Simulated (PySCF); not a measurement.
disilene (H4Si2), SMILES [SiH2]=[SiH2]. Heavy atoms are numbered as in [SiH2:1]=[SiH2:2]. Hydrogens are named by the atom that carries them.

Coordinates come from a B3LYP-D3(BJ)/def2-TZVP optimisation.

These are B3LYP/pcSseg-2 in PySCF values and carry that method's errors.

GIAO shieldings, no solvent; atoms alike by connectivity are averaged. δ = σ(ref) − σ: ²⁹Si against TMS (σ = 325.2 ppm); ¹H against TMS (σ = 31.68 ppm), references at their B3LYP-D3(BJ)/def2-TZVP geometries, non-relativistic.

Computed chemical shifts:
```json
[
 {"nucleus": "²⁹Si", "atoms": "Si1 (SiH2)", "count": "2", "δ (ppm)": "89.9"},
 {"nucleus": "¹H", "atoms": "H on Si1", "count": "4", "δ (ppm)": "5.49"}
]
```
